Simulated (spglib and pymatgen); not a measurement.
HfCr2 structure problem

This cell was written in a non-standard basis with a shifted origin.

```xyz
6
Lattice="7.0492 0.0000 0.0000 0.0000 3.5246 3.5246 3.5246 0.0000 3.5246" Properties=species:S:1:pos:R:3 pbc="T T T"
Cr     2.7499     0.6217     2.1493
Cr     4.5122     2.3840     5.6739
Cr     6.2745     2.3840     3.9116
Cr     4.5122     0.6217     3.9116
Hf     7.1556     3.2651     6.5550
Hf     8.9179     1.5028     4.7928
```

Q: Determine the space group and list the independent atoms.

A: Cubic, point group m-3m, Pearson symbol cF24, cubic Laves (MgCu2 type) structure; the primitive cell holds 6 atoms. Sites, in one of the equivalent choices of origin:

Space group Fd-3m, origin choice 1 (No. 227); a = b = c = 7.049 Å, α = β = γ = 90.00°

```tsv
atom	site	symmetry	x	y	z
Hf	8b	-43m	0.5000	0.5000	0.5000
Cr	16c	.-3m	0.1250	0.1250	0.1250
```

Structure: Materials Project mp-819, relaxed with DFT. (spglib and pymatgen; tolerance 0.01 Å.)
